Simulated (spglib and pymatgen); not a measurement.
Simulated powder pattern, Fe Kα, λ = 1.93735 Å (kinematic, ideal powder, no thermal factors, no anomalous dispersion; the 14 strongest lines at most, above 1 %, up to 2θ = 90°):

```csv
2θ (°),I/Imax (%)
13.19,100
24.47,22
26.55,42
27.66,30
36.23,23
47.56,63
49.58,26
51.17,65
51.53,92
52.09,44
54.68,22
57.12,20
65.73,14
84.06,17
```

**Question.** Pick the candidate that matches the pattern.
A) Y3(Al3Os)4, P6₃/mmc (No. 194), a = b = 8.7834 Å, c = 9.5267 Å, α = β = 90.00°, γ = 120.00°
B) ZrAlOs, Amm2 (No. 38), a = 8.4365 Å, b = 5.3549 Å, c = 9.1425 Å, α = β = γ = 90.00°
C) ZrMnAl, Amm2 (No. 38), a = 8.4543 Å, b = 5.2488 Å, c = 8.8513 Å, α = β = γ = 90.00°
D) Pr3(Al3Os)4, P6₃/mmc (No. 194), a = b = 8.8793 Å, c = 9.6862 Å, α = β = 90.00°, γ = 120.00°

**Answer.** B, ZrAlOs, Amm2 (No. 38), a = 8.4365 Å, b = 5.3549 Å, c = 9.1425 Å, α = β = γ = 90.00°

Other candidates: Pr3(Al3Os)4, DFT-relaxed, Materials Project mp-1209374; Y3(Al3Os)4, DFT-relaxed, Materials Project mp-1207814; ZrMnAl, DFT-relaxed, Materials Project mp-1215277.

The structure is the DFT-relaxed one (GGA, GGA+U or r2SCAN) of Materials Project entry mp-1215317. Worked out with spglib and pymatgen to 0.01 Å.
